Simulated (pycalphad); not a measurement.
All values are pycalphad results on the COST 507 light-alloy database (1999) (1 atm), not direct measurements. These are 1990s assessments: newer ones move some temperatures and phases. Phase fractions are per mole of atoms.

Q: Give the equilibrium state of Fe-0.6002Mn (wt.%) at 1150 K.

A: BCC_A2, fraction 0.534, with 0.44 Mn wt.%; FCC_A1, fraction 0.466, with 0.78 Mn wt.%.

FCC_A1 is fcc; BCC_A2 is bcc.
